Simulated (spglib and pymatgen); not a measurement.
Eu$_{5}$Cd$_{2}$Sb$_{5}$O: a form to analyse

This cell was written in a non-standard basis with a shifted origin.

```yaml
crystal:
  lattice:
    - [-9.42382, -4.44933, -4.22238]
    - [-4.94054, 13.60749, -3.31222]
    - [20.01123, 8.22611, 3.94610]
  atoms:
    - { symbol: Cd, position: [0.44997, 0.60254, 0.12758] }
    - { symbol: Cd, position: [0.44997, 0.10254, 0.39098] }
    - { symbol: Cd, position: [0.44997, 0.27374, 0.12758] }
    - { symbol: Cd, position: [0.44997, 0.77374, 0.39098] }
    - { symbol: Eu, position: [0.44997, 0.18814, 0.75928] }
    - { symbol: Eu, position: [0.44997, 0.68814, 0.75928] }
    - { symbol: Eu, position: [0.44997, 0.55994, 0.48258] }
    - { symbol: Eu, position: [0.44997, 0.05994, 0.03598] }
    - { symbol: Eu, position: [0.44997, 0.31634, 0.48258] }
    - { symbol: Eu, position: [0.44997, 0.93814, 0.85518] }
    - { symbol: Eu, position: [0.44997, 0.43814, 0.86608] }
    - { symbol: Eu, position: [0.44997, 0.93814, 0.65248] }
    - { symbol: Eu, position: [0.44997, 0.43814, 0.66338] }
    - { symbol: Eu, position: [0.44997, 0.81634, 0.03598] }
    - { symbol: O, position: [0.44997, 0.93814, 0.10078] }
    - { symbol: O, position: [0.44997, 0.43814, 0.41778] }
    - { symbol: Sb, position: [0.44997, 0.33944, 0.25598] }
    - { symbol: Sb, position: [0.44997, 0.83944, 0.26258] }
    - { symbol: Sb, position: [0.44997, 0.93814, 0.46618] }
    - { symbol: Sb, position: [0.44997, 0.03684, 0.26258] }
    - { symbol: Sb, position: [0.44997, 0.21104, 0.90928] }
    - { symbol: Sb, position: [0.44997, 0.43814, 0.05238] }
    - { symbol: Sb, position: [0.44997, 0.53684, 0.25598] }
    - { symbol: Sb, position: [0.44997, 0.66524, 0.90928] }
    - { symbol: Sb, position: [0.44997, 0.71104, 0.60928] }
    - { symbol: Sb, position: [0.44997, 0.16524, 0.60928] }
```

Task: Find the space group, the conventional cell and the occupied Wyckoff positions.

Result: Orthorhombic, point group mmm, Pearson symbol oS52; the primitive cell holds 26 atoms. Sites, in one of the equivalent choices of origin:

Space group Cmcm (No. 63); a = 4.6951 Å, b = 21.9930 Å, c = 14.8507 Å, α = β = γ = 90.00°

| atom | site | symmetry | x | y | z |
|---|---|---|---|---|---|
| Eu | 8f | m.. | 0.0000 | 0.2767 | 0.1282 |
| Eu | 4c | m2m | 0.0000 | 0.1068 | 0.7500 |
| Eu | 4c | m2m | 0.0000 | 0.0959 | 0.2500 |
| Eu | 4a | 2/m.. | 0.0000 | 0.0000 | 0.0000 |
| Cd | 8f | m.. | 0.0000 | 0.6317 | 0.0856 |
| Sb | 8f | m.. | 0.0000 | 0.1500 | 0.5229 |
| Sb | 8f | m.. | 0.0000 | 0.5033 | 0.1513 |
| Sb | 4c | m2m | 0.0000 | 0.7069 | 0.2500 |
| O | 4c | m2m | 0.0000 | 0.3415 | 0.2500 |

Coordinates from mp-1193503 of the Materials Project (computed, not measured). Analysis: spglib and pymatgen, 0.01 Å.
